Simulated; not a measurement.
Worked example: self-consistent single point of ZnTe (F-43m, 2 atoms in the cell) in the unnamed code.

Computed with PBE0 (plane waves, PAW; the unnamed code).

```
ZnTe
1.0
    0.00000     3.06906     3.06906
    3.06906     0.00000     3.06906
    3.06906     3.06906     0.00000
Zn Te
1 1
Cartesian
  3.06906   3.06906   3.06906
  1.53453   1.53453   1.53453
```

Reference input (self-consistent single point, DFT, PBE0, plane waves, default PAW files): basis.ecutwfc = 420 eV; kpoints.mp_grid.grid = 5 5 5; hamiltonian.xc = pbe0; hamiltonian.pseudopotentials = {kind: paw}, with the files named one by one; scf.occupations.method = fixed. This run's input differs from it in these lines:

Input for the unnamed code:
```diff
@@ -12,3 +12,3 @@
 kpoints:
-  mp_grid: { grid: [5, 5, 5] }
+  mp_grid: { grid: [6, 6, 6] }
 hamiltonian:
```

The program printed (abridged):

```
   [... inner SCF lines left out ...]
SCF 1 stopped early in 3 iterations: F = -10299.915608 eV  dr2 = 3.45e-5
Functional: x = 0.75 pbe(κ = 0.804, μ = 0.2195149727645171) + 0.25 exact, c = pbe(β = 0.06672455060314922)
Exchange kernel: α = 0.2500, full range, Wigner–Seitz truncation, v(0) = 18660.0180 eV·Å³, q-mesh 6×6×6, nearest image of the exchange supercell L = 26.04 Å, …
SCF 2 stopped early in 6 iterations: F = -10303.724474 eV  dr2 = 2.25e-6
hybrid outer 1: dexx = +1.691e-2 eV, tail = 9.78e-5 eV
Exchange kernel: α = 0.2500, full range, Wigner–Seitz truncation, v(0) = 18660.0180 eV·Å³, q-mesh 6×6×6, nearest image of the exchange supercell L = 26.04 Å, …
SCF 3 converged in 5 iterations: F = -10303.724157 eV  dr2 = 9.96e-11
hybrid outer 2: dexx = +1.531e-6 eV, tail = 3.61e-8 eV, Δε = 3.42e-3 eV (about 1.13e-4 eV left of the loop's levels)
hybrid SCF converged: 2 outer / 11 inner (+3 warm-up), last move |dexx| = 1.53e-6 eV, tail = 3.61e-8 eV
Stability not checked (fock_operator)
Free energy (F): -10303.724157 eV
Frozen-core exchange: fock
Internal energy: -10303.724157 eV  (E = F + TS)
E sigma→0 (E₀):  -10303.724157 eV
Fermi energy:    5.916464 eV
--- Forces (eV/Å), atoms counted from 1 ---
  atom   1  Zn    -0.00000000    -0.00000000    -0.00000000
  atom   2  Te     0.00000000    -0.00000000     0.00000000
--- Stress (GPa, compression-positive) ---
        0.041389       0.000000       0.000000
        0.000000       0.041389       0.000000
       -0.000000       0.000000       0.041389
  P = ⅓ Tr σ = 0.0414 GPa (0.414 kbar)
  The stress holds the Pulay correction. Without it, at fixed plane waves, as pw.x and ABINIT print it: P = -0.0354 GPa
```

The run converged, with 14 iterations in all over 3 SCF loops. Against the reference run the free energy falls by 6.4 meV/atom, the pressure hardly changes (0.10 to 0.04 GPa) and the gap on the mesh goes from 2.807 to 2.785 eV.

The starting cell comes from a database of computed structures (which also holds hypothetical and non-ambient phases and stackings), without a prior relaxation at this level. Its lattice was rescaled by a random factor within 2.5 % of one. Spin-orbit coupling is off. The unnamed code's pressure includes its estimate of the finite-basis (Pulay) stress.

Cost on one core of a shared machine: roughly 60 s.
